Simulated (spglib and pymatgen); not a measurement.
## Ba₂WO₅: a form to analyse

Space group Pnma (No. 62); a = 7.4437 Å, b = 5.7579 Å, c = 11.6003 Å, α = β = γ = 90.00°

```csv
atom,site,symmetry,x,y,z
Ba,4c,.m.,0.1752,0.7500,0.4157
Ba,4c,.m.,0.0223,0.2500,0.2145
W,4c,.m.,0.1773,0.7500,0.0653
O,8d,1,0.1770,0.0104,0.6145
O,4c,.m.,0.2242,0.2500,0.4098
O,4a,-1,0.0000,0.0000,0.0000
O,4c,.m.,0.0259,0.7500,0.1943
```

Problem. Which reflections appear in the electron diffraction pattern down [1 -1 0]?

Solution. one of each Friedel pair, out to 0.47 1/Å (kinematic intensities, thin crystal, no double diffraction; above 0.5 % of the strongest):

```
hkl     g (1/Å)  d (Å)  I (%)
------  -------  -----  -----
002       0.172  5.800    9.7
111       0.236  4.239    0.9
1 1 -1    0.236  4.239    0.9
112       0.279  3.582    9.0
1 1 -2    0.279  3.582    9.0
113       0.339  2.948    4.8
1 1 -3    0.339  2.948    4.8
004       0.345  2.900    2.5
114       0.409  2.446     13
1 1 -4    0.409  2.446     13
220       0.439  2.277    1.2
221       0.448  2.235     48
2 2 -1    0.448  2.235     48
222       0.472  2.120    100
2 2 -2    0.472  2.120    100
```

The structure is the DFT-relaxed one (GGA, GGA+U or r2SCAN) of Materials Project entry mp-28403. Worked out with spglib and pymatgen to 0.01 Å.
